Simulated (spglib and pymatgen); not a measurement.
**Ga₃Te₃I: a form to analyse**

```cif
data_Ga12I4Te12
_chemical_formula_sum 'Ga12 Te12 I4'
_space_group_name_H-M_alt 'Pnma'
_space_group_IT_number 62
_space_group_name_Hall '-P 2ac 2n'
_cell_length_a 11.37809
_cell_length_b 4.13590
_cell_length_c 20.13064
_cell_angle_alpha 90.000
_cell_angle_beta 90.000
_cell_angle_gamma 90.000
loop_
_atom_site_label
_atom_site_type_symbol
_atom_site_symmetry_multiplicity
_atom_site_Wyckoff_symbol
_atom_site_fract_x
_atom_site_fract_y
_atom_site_fract_z
_atom_site_occupancy
Ga1 Ga 4 c 0.16444 0.25000 0.63194 1
Ga2 Ga 4 c 0.17131 0.25000 0.99526 1
Ga3 Ga 4 c 0.05764 0.25000 0.09786 1
Te1 Te 4 c 0.22817 0.25000 0.18938 1
Te2 Te 4 c 0.08333 0.25000 0.87288 1
Te3 Te 4 c 0.17676 0.25000 0.50066 1
I1 I 4 c 0.04953 0.75000 0.33115 1
```

Task: Which lines does a powder of this crystal give with Mo Kα radiation (λ = 0.71073 Å)?

Result: Simulated powder pattern, Mo Kα, λ = 0.71073 Å (kinematic, ideal powder, no thermal factors, no anomalous dispersion; the 30 strongest lines at most, above 1 %, up to 2θ = 45°):

```json
[
 {"2θ (°)": "4.05", "d (Å)": "10.065", "I/Imax (%)": "16", "hkl": "(002)"},
 {"2θ (°)": "5.40", "d (Å)": "7.539", "I/Imax (%)": "31", "hkl": "(102)"},
 {"2θ (°)": "10.74", "d (Å)": "3.796", "I/Imax (%)": "42", "hkl": "(105)"},
 {"2θ (°)": "10.82", "d (Å)": "3.769", "I/Imax (%)": "65", "hkl": "(204)"},
 {"2θ (°)": "11.25", "d (Å)": "3.626", "I/Imax (%)": "24", "hkl": "(112)"},
 {"2θ (°)": "11.49", "d (Å)": "3.549", "I/Imax (%)": "50", "hkl": "(302)"},
 {"2θ (°)": "12.13", "d (Å)": "3.363", "I/Imax (%)": "69", "hkl": "(113)"},
 {"2θ (°)": "12.16", "d (Å)": "3.355", "I/Imax (%)": "59", "hkl": "(006)"},
 {"2θ (°)": "12.20", "d (Å)": "3.345", "I/Imax (%)": "100", "hkl": "(210)"},
 {"2θ (°)": "12.36", "d (Å)": "3.300", "I/Imax (%)": "57", "hkl": "(211)"},
 {"2θ (°)": "12.85", "d (Å)": "3.175", "I/Imax (%)": "50", "hkl": "(212)"},
 {"2θ (°)": "13.48", "d (Å)": "3.029", "I/Imax (%)": "42", "hkl": "(304)"},
 {"2θ (°)": "14.15", "d (Å)": "2.885", "I/Imax (%)": "26", "hkl": "(015)"},
 {"2θ (°)": "14.75", "d (Å)": "2.769", "I/Imax (%)": "28", "hkl": "(311)"},
 {"2θ (°)": "15.88", "d (Å)": "2.573", "I/Imax (%)": "20", "hkl": "(215)"},
 {"2θ (°)": "17.44", "d (Å)": "2.344", "I/Imax (%)": "22", "hkl": "(410)"},
 {"2θ (°)": "17.81", "d (Å)": "2.296", "I/Imax (%)": "21", "hkl": "(315)"},
 {"2θ (°)": "18.76", "d (Å)": "2.181", "I/Imax (%)": "26", "hkl": "(217)"},
 {"2θ (°)": "19.26", "d (Å)": "2.125", "I/Imax (%)": "30", "hkl": "(414)"},
 {"2θ (°)": "19.79", "d (Å)": "2.068", "I/Imax (%)": "63", "hkl": "(020)"},
 {"2θ (°)": "20.36", "d (Å)": "2.011", "I/Imax (%)": "54", "hkl": "(218)"},
 {"2θ (°)": "20.64", "d (Å)": "1.984", "I/Imax (%)": "31", "hkl": "(511)"},
 {"2θ (°)": "20.81", "d (Å)": "1.967", "I/Imax (%)": "25", "hkl": "(019)"},
 {"2θ (°)": "21.32", "d (Å)": "1.921", "I/Imax (%)": "69", "hkl": "(416)"},
 {"2θ (°)": "21.43", "d (Å)": "1.911", "I/Imax (%)": "36", "hkl": "(513)"},
 {"2θ (°)": "21.74", "d (Å)": "1.885", "I/Imax (%)": "16", "hkl": "(408)"},
 {"2θ (°)": "22.61", "d (Å)": "1.813", "I/Imax (%)": "19", "hkl": "(224)"},
 {"2θ (°)": "22.94", "d (Å)": "1.787", "I/Imax (%)": "16", "hkl": "(322)+(515)"},
 {"2θ (°)": "23.29", "d (Å)": "1.760", "I/Imax (%)": "21", "hkl": "(026)"},
 {"2θ (°)": "24.02", "d (Å)": "1.708", "I/Imax (%)": "18", "hkl": "(324)"}
]
```

Coordinates from mp-28608 of the Materials Project (computed, not measured). By spglib and pymatgen, symprec 0.01 Å.
